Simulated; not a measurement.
Checking a run of the unnamed code on FeSi (P2_13, 8 atoms in the cell). The aim is a self-consistent single point with DFT, PBEsol, plane waves, default PAW files made with PBE.

The input file:

Input for the unnamed code:
```yaml
crystal:
  lattice:
    - [4.486732, 0.000000, 0.000000]
    - [0.000000, 4.486732, 0.000000]
    - [0.000000, 0.000000, 4.486732]
  atoms:
    - { symbol: Fe, position: [0.863090, 0.636910, 0.363090] }
    - { symbol: Fe, position: [0.636910, 0.363090, 0.863090] }
    - { symbol: Fe, position: [0.363090, 0.863090, 0.636910] }
    - { symbol: Fe, position: [0.136910, 0.136910, 0.136910] }
    - { symbol: Si, position: [0.158700, 0.341300, 0.658700] }
    - { symbol: Si, position: [0.341300, 0.658700, 0.158700] }
    - { symbol: Si, position: [0.658700, 0.158700, 0.341300] }
    - { symbol: Si, position: [0.841300, 0.841300, 0.841300] }
basis:
  ecutwfc: 145.0
kpoints:
  mp_grid:
    grid: [5, 5, 5]
hamiltonian:
  xc: pbesol
  pseudopotentials:
    kind: paw
scf:
  occupations:
    method: gaussian
    width: 0.1
output:
  forces: true
  eigenvalues: true
  stress: true
```

The program printed (abridged):

```
WARN basis.ecutwfc = 145 eV is below the records' recommended cutoff, and the density's cutoff is lower with it unless basis.ecutrho_ratio is high enough to …
   [... lines left out ...]
Crystal: 8 atoms, lattice volume = 90.321 Å³
Basis set: ecut = 145 eV, 365 PW (Γ), exchange–correlation on 36×36×36 points (8 copies of the dense FFT grid, shifted against one another)
Bands: 48, of which v1, the nominal top of the filled ones, is band 40 counted from 1 (39 counted from 0)
Symmetry: 12 space group operations
Space group: P213 (ITA 198), of the structure as read, at distance tolerance 4.5e-5 Å
k-points: 11 of 125 (time reversal used)
PAW frozen core: Fe, regenerated for the run's functional, and the local potential with it
PAW frozen core: Si, regenerated for the run's functional, and the local potential with it
Initial density: superposition of atomic densities (neutral atoms: chi_scale 0, normalization atom), corrected by the library's trained network
Initial wavefunctions: pseudopotential atomic-orbital guess
Eigensolver: davidson
Functional: x = pbesol(κ = 0.804, μ = 0.12345679012345678), c = pbesol(β = 0.046)
SCF iter   1: F=—  HF=-20026.007162 eV  |F-HF|=—  |Δ(HF+E_count)|=         —  Δρ=8.67e-1  dr2=4.71e2  ethr=1.77e-3  ⟨swp⟩=7.1  Hψ=2106  notcnv=0
all-band conjugate gradients solve this SCF's bands
preconditioner: auto → Kerker (q_TF=auto, 2.674 Å⁻¹)
SCF iter   2: F=—  HF=-19924.874416 eV  |F-HF|=—  |Δ(HF+E_count)|=    1.01e2  Δρ=4.48e-1  dr2=1.19e2  ethr=1.77e-3  ⟨swp⟩=4.4  Hψ=1419  notcnv=0  defer=20
   [... lines left out ...]
SCF iter   8: F=—  HF=-19890.659822 eV  |F-HF|=—  |Δ(HF+E_count)|=   1.49e-2  Δρ=1.02e-4  dr2=3.56e-6  ethr=3.21e-8  ⟨swp⟩=2.1  Hψ=908  notcnv=0  defer=12
SCF iter   9: F=—  HF=-19890.659822 eV  |F-HF|=—  |Δ(HF+E_count)|=   3.83e-7  Δρ=2.78e-5  dr2=3.26e-7  ethr=4.45e-9  ⟨swp⟩=1.2  Hψ=518  notcnv=0  defer=12
SCF iter  10: F=-19890.659822 eV  HF=-19890.659822 eV  |F-HF|=1.11e-8  |Δ(HF+E_count)|=   5.78e-8  Δρ=4.39e-6  dr2=1.53e-8  ethr=1.25e-10  ⟨swp⟩=11.2  Hψ=2148  notcnv=0
SCF 1 converged in 10 iterations: F = -19890.659822 eV  dr2 = 1.53e-8
Free energy (F): -19890.659822 eV
Internal energy: -19890.634179 eV  (E = F + TS)
E sigma→0 (E₀):  -19890.647001 eV
Entropy (-TS):   -0.025642 eV (-3.205 meV/atom)
Fermi energy:    16.543952 eV
--- Forces (eV/Å), atoms counted from 1 ---
  atom   1  Fe    -1.97956683     1.97956683    -1.97956683
  atom   2  Fe     1.97956683    -1.97956683    -1.97956683
  atom   3  Fe    -1.97956683    -1.97956683     1.97956683
  atom   4  Fe     1.97956683     1.97956683     1.97956683
  atom   5  Si    -0.77284501     0.77284501    -0.77284501
  atom   6  Si     0.77284501    -0.77284501    -0.77284501
  atom   7  Si    -0.77284501    -0.77284501     0.77284501
  atom   8  Si     0.77284501     0.77284501     0.77284501
--- Stress (GPa, compression-positive) ---
     -131.735625       0.000000       0.000000
        0.000000    -131.735625       0.000000
        0.000000       0.000000    -131.735625
  P = ⅓ Tr σ = -131.7356 GPa (-1317.356 kbar)
  The stress holds the Pulay correction. Without it, at fixed plane waves, as pw.x and ABINIT print it: P = -2240.8823 GPa
```

Problem. Can these results be used? Check the input.

Solution. The run is not sound. The fault is a basis or grid far too coarse for these potentials. The error of an incomplete plane-wave basis or grid does not cancel at such settings. To fix it, restore the cutoff that the potentials need and check convergence. The run converged in 10 iterations without an error; against the sound input the free energy goes up by 49.5 eV/atom, the pressure goes from -12.46 to -131.7 GPa and the largest force goes from 0.199 to 3.429 eV/Å. At a fixed set of plane waves, without the program's Pulay estimate, the pressure is -2240.88 GPa against -12.53 GPa.

An input that runs soundly differs in these lines (not the only fix; some lines may just follow from the change or write a value another way):
```diff
-  ecutwfc: 145.0
+  ecutwfc: 420.0
```

With that input, the run converged in 7 iterations: free energy E − TS (on the zero of these files) -20286.3127 eV; pressure -12.46 GPa; largest force (vector length) 0.199 eV/Å (DFT, PBEsol, plane waves, default PAW files made with PBE).

On the sound input: the starting cell comes from a database of computed structures (which also holds hypothetical and non-ambient phases and stackings), without a prior relaxation at this level. Its lattice was rescaled by a random factor within 2.5 % of one. Spin polarisation is off. With a pressure of about -12 GPa the cell is away from its equilibrium volume at this level. The unnamed code's pressure includes its estimate of the finite-basis (Pulay) stress.
